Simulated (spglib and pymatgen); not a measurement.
# BaI$_{2}$ in Pnma

Space group Pnma (No. 62); a = 8.996 Å, b = 5.372 Å, c = 10.826 Å, α = β = γ = 90.00°

| atom | site | symmetry | x | y | z |
|---|---|---|---|---|---|
| Ba | 4c | .m. | 0.2470 | 0.2500 | 0.8841 |
| I | 4c | .m. | 0.0238 | 0.2500 | 0.1658 |
| I | 4c | .m. | 0.1426 | 0.2500 | 0.5728 |

In the conventional cell, repeated periodically, the I atom at (0.0238, 0.2500, 0.1658) of the first cell is removed; no atom relaxes.

**Question.** Give the symmetry of the changed crystal and its independent sites.

**Answer.** Monoclinic, point group m (order 2, from 8), Pearson symbol mP11. Sites in one of the equivalent settings:

Space group Pm (No. 6); a = 8.996 Å, b = 5.372 Å, c = 10.826 Å, α = 90.00°, β = 90.00°, γ = 90.00°

```
atom  site  symmetry       x       y       z
----  ----  --------  ------  ------  ------
Ba      1a         m  0.2470  0.0000  0.8841
Ba      1b         m  0.7530  0.5000  0.1159
Ba      1b         m  0.2530  0.5000  0.3841
Ba      1a         m  0.7470  0.0000  0.6159
I       1b         m  0.9762  0.5000  0.8342
I       1b         m  0.4762  0.5000  0.6658
I       1a         m  0.5238  0.0000  0.3342
I       1b         m  0.3574  0.5000  0.0728
I       1a         m  0.6426  0.0000  0.9272
I       1a         m  0.1426  0.0000  0.5728
I       1b         m  0.8574  0.5000  0.4272
```

The structure is the DFT-relaxed one (GGA, GGA+U or r2SCAN) of Materials Project entry mp-23260. Analysis: spglib and pymatgen, 0.01 Å.
